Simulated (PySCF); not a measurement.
Gas-phase reaction: SnBr2 + 3 F = SnF3 + Br2

Computed with PySCF and rigid-rotor harmonic-oscillator thermochemistry at 1 bar. † marks an energy on the PBE0/def2-TZVP geometry and frequencies. CCSD(T) freezes the core. Open shells (unrestricted): F (multiplicity 2, electronic degeneracy 6), SnF3 (multiplicity 2); the rest are closed-shell singlets. Spin-orbit splitting is ignored; it lowers the true energy and changes the entropy of F. B3LYP is the form with VWN-RPA correlation. Sn: scalar-relativistic def2 core potential, no spin-orbit coupling. Br: all electrons, no relativistic terms. SnF3: computed as isolated molecules; such fragments, hydroxides, amides, oligomers or adducts are transient or little studied in the gas. CCSD(T) isn't extrapolated to the basis-set limit; its ΔH°(298 K) is -663.0 kJ in def2-SVP and -739.8 kJ in def2-TZVPP. The harmonic model lacks anharmonicity and excited electronic states, which grow with temperature; levels with a mode under 35 cm⁻¹ are left out. Soft modes under 120 cm⁻¹ make the harmonic entropy rough for SnBr2.

ΔH° and ΔS° at 298 K: B3LYP/def2-TZVP† -760 kJ, -249 J/K; BLYP/def2-TZVP† -813 kJ, -249 J/K; CCSD(T)/def2-SVP† -663 kJ, -249 J/K.

### Question
With the heat capacities included, give log10 K (1 bar) at 500, 800, 1000, 1800, 2500 K from B3LYP/def2-TZVP†, BLYP/def2-TZVP†, CCSD(T)/def2-SVP†.

### Answer
```
T (K)  B3LYP/def2-TZVP†  BLYP/def2-TZVP†  CCSD(T)/def2-SVP†
-----  ----------------  ---------------  -----------------
500                66.3             71.8               56.2
800                36.5             39.9               30.1
1000               26.5             29.2               21.4
1800                8.7             10.3                5.9
2500                2.5              3.6                0.5
```
